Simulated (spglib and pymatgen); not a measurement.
This cell was written in a non-standard basis with a shifted origin.

```xyz
10
Lattice="-2.3334 -1.3472 10.1330 -2.3334 1.3472 5.0665 -2.3334 -4.0415 0.0000" Properties=species:S:1:pos:R:3 pbc="T T T"
C     -5.5872    -3.6659    12.1681
C     -3.2538    -2.3187     9.8285
Cr    -3.2538    -2.3187     5.9318
Li    -3.2538     0.3757     8.4650
O     -4.9938    -2.5140    12.1813
O     -2.5530    -3.4085     2.0483
O     -2.2146    -1.0336     7.1148
O     -3.8472    -3.4705     9.8152
O     -1.9596     0.4377     4.7488
O     -3.9546    -1.2289     9.8152
```

**Question.** Reduce this cell to its standard setting and name the space group.

**Answer.** Trigonal, point group -3, Pearson symbol hR10; the primitive cell holds 10 atoms. Sites, in one of the equivalent choices of origin:

Space group R-3, hexagonal axes (No. 148); a = b = 4.6668 Å, c = 15.1994 Å, α = β = 90.00°, γ = 120.00°

| atom | site | symmetry | x | y | z |
|---|---|---|---|---|---|
| Li | 3a | -3. | 0.0000 | 0.0000 | 0.0000 |
| Cr | 3b | -3. | 0.0000 | 0.0000 | 0.5000 |
| C | 6c | 3. | 0.0000 | 0.0000 | 0.2436 |
| O | 18f | 1 | 0.0154 | 0.2850 | 0.2445 |

Coordinates from mp-770839 of the Materials Project (computed, not measured). By spglib and pymatgen, symprec 0.01 Å.
